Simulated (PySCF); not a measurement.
Breaking a bond: SiF, doublet.

Level of theory: CCSD(T) on UHF/cc-pVDZ, 6 core orbitals frozen in PySCF.

Question: Relative to R = 1.67 Å, what are the energies at R = 1.21, 1.53, 1.55, 1.86 Å?

Answer: 731.3 kJ/mol at 1.21 Å, 34.9 kJ/mol at 1.53 Å, 24.7 kJ/mol at 1.55 Å, 37.3 kJ/mol at 1.86 Å.

The scan ran from 1.21 to 6.40 Å; beyond the distances shown one of the unrestricted levels run for this scan, shown here or not, changes its spin distribution in one step.
